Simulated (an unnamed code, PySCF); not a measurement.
Gas-phase reaction in SMILES: [Cl][Bi][Cl] -> [Cl][Bi][Cl] as singlet, charge -1 (an electron is taken up)
Each molecule is optimised on its own at B3LYP-D3(BJ)/def2-TZVP (unnamed code). Unstable Hartree-Fock reference: [Cl][Bi][Cl] as singlet, charge -1.
Geometry of the first species:
```xyz
3

Bi    -0.2594    -0.1405     0.3548
Cl    -0.2788     1.9807    -0.8842
Cl     1.5451    -1.2948    -0.8478
```
Charge 0, spin multiplicity 2.

Property: adiabatic electron affinity (0 K, with B3LYP-D3(BJ) harmonic zero-point energies from PySCF), positive where the reaction releases energy, in eV. Correlated levels leave the core frozen unless marked. Open shells are spin-unrestricted. Spin-orbit coupling is left out. The frozen core is the preceding noble-gas configuration, with the filled d and f shells of earlier blocks. In def2 rows, elements after Kr have scalar-relativistic effective core potentials. Anions need diffuse functions: def2-D sets add few; the other sets have none. 

```tsv
level	program	adiabatic electron affinity (eV)
HF/def2-QZVPP	unnamed code	1.10
HF-D3(BJ)/def2-TZVPD	PySCF + dftd3	1.06
PBE-D4/def2-TZVPD	unnamed code + dftd4	1.72
BLYP-D3(BJ)/def2-TZVPD	unnamed code + dftd3	1.73
BP86-D3(BJ)/def2-TZVPD	PySCF + dftd3	1.86
M06-L-D4/def2-TZVPD	PySCF + dftd4	1.71
PBE0-D4/def2-TZVP	unnamed code + dftd4	1.65
PBE0/def2-TZVPD	unnamed code	1.75
TPSSh-D4/def2-TZVPD	PySCF + dftd4	1.74
r2SCAN0-D4/def2-TZVPD	unnamed code + dftd4	1.72
HSE06-D3(BJ)/def2-TZVPD	unnamed code + dftd3	1.74
LC-wPBE-D3(BJ)/def2-TZVPD	unnamed code + dftd3	1.81
LC-wPBE-D4/def2-TZVPD	unnamed code + dftd4	1.81
wB97M-V/def2-TZVPD	unnamed code	1.87
B2GP-PLYP/def2-TZVPD	unnamed code	1.79
B2PLYP-D3(BJ)/def2-TZVPD	unnamed code + dftd3	1.79
MP2/def2-SVPD	unnamed code	1.71
SCS-MP2/def2-SVPD	unnamed code	1.72
SCS-MP2/def2-TZVPPD	unnamed code	1.72
CCSD(T)/def2-TZVPPD	unnamed code	1.77
```
